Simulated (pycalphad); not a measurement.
All values are pycalphad results on the COST 507 light-alloy database (1999) (1 atm), not direct measurements. The data set is of 1999 and partly superseded. Kinetics are ignored, which matters at the lower temperatures.

**Question.** How does the equilibrium phase assembly of Al-0.5Mg-0.62Cu (at.%) change on cooling from 827 °C to 77 °C?

**Answer.** 
```tsv
T (°C)	phases above	phases below
654.2	liquid	fcc + liquid
615.7	fcc + liquid	fcc
391.4	fcc	ALCU_THETA + fcc
278.7	ALCU_THETA + fcc	ALCU_THETA + fcc + SPHASE
```
Changes were sought between steps of 25 K, so a narrower field can be missed.

Database names, with the compositions (at.%) that they take in these runs: ALCU_THETA: Al 67 Cu 33; SPHASE: Al 50 Mg 25 Cu 25.
